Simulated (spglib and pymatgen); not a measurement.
This cell was written in a non-standard basis with a shifted origin.

```cif
data_Al16Hf6Pt7
_chemical_formula_sum 'Al16 Hf6 Pt7'
_space_group_name_H-M_alt 'P 1'
_space_group_IT_number 1
_cell_length_a 8.69293
_cell_length_b 12.29366
_cell_length_c 8.69293
_cell_angle_alpha 45.000
_cell_angle_beta 120.000
_cell_angle_gamma 90.000
loop_
_space_group_symop_operation_xyz
  'x, y, z'
loop_
_atom_site_label
_atom_site_type_symbol
_atom_site_fract_x
_atom_site_fract_y
_atom_site_fract_z
_atom_site_occupancy
Al1 Al 0.65802 0.61686 0.80264 1
Al2 Al 0.65802 0.94718 0.80264 1
Al3 Al 0.56806 0.16184 0.80264 1
Al4 Al 0.08734 0.64256 0.32192 1
Al5 Al 0.08734 0.40220 0.80264 1
Al6 Al 0.99738 0.61686 0.80264 1
Al7 Al 0.65802 0.61686 0.46328 1
Al8 Al 0.65802 0.28654 0.46328 1
Al9 Al 0.08734 0.40220 0.32192 1
Al10 Al 0.56806 0.40220 0.80264 1
Al11 Al 0.99738 0.94718 0.14200 1
Al12 Al 0.56806 0.92148 0.28336 1
Al13 Al 0.56806 0.16184 0.28336 1
Al14 Al 0.08734 0.16184 0.80264 1
Al15 Al 0.99738 0.27750 0.14200 1
Al16 Al 0.99738 0.94718 0.80264 1
Hf1 Hf 0.32770 0.96360 0.80264 1
Hf2 Hf 0.32770 0.60044 0.80264 1
Hf3 Hf 0.32770 0.96360 0.43948 1
Hf4 Hf 0.32770 0.60044 0.16580 1
Hf5 Hf 0.69086 0.60044 0.16580 1
Hf6 Hf 0.96454 0.96360 0.43948 1
Pt1 Pt 0.32770 0.78202 0.30264 1
Pt2 Pt 0.82770 0.78202 0.80264 1
Pt3 Pt 0.32770 0.28202 0.30264 1
Pt4 Pt 0.82770 0.28202 0.80264 1
Pt5 Pt 0.82770 0.28202 0.30264 1
Pt6 Pt 0.32770 0.28202 0.80264 1
Pt7 Pt 0.82770 0.78202 0.30264 1
```

Q: What is the symmetry of this crystal? Give space group, standard cell and sites.

A: Cubic, point group m-3m, Pearson symbol cF116; the primitive cell holds 29 atoms. Sites, in one of the equivalent choices of origin:

Space group Fm-3m (No. 225); a = 12.294 Å, b = 12.294 Å, c = 12.294 Å, α = 90.00°, β = 90.00°, γ = 90.00°

```
atom  site  symmetry       x       y       z
----  ----  --------  ------  ------  ------
Hf     24e      4m.m  0.0000  0.0000  0.3184
Al     32f       .3m  0.1202  0.1202  0.1202
Al     32f       .3m  0.3348  0.3348  0.3348
Pt      4a      m-3m  0.0000  0.0000  0.0000
Pt     24d      m.mm  0.0000  0.2500  0.2500
```

Coordinates from mp-1194470 of the Materials Project (computed, not measured). By spglib and pymatgen, symprec 0.01 Å.
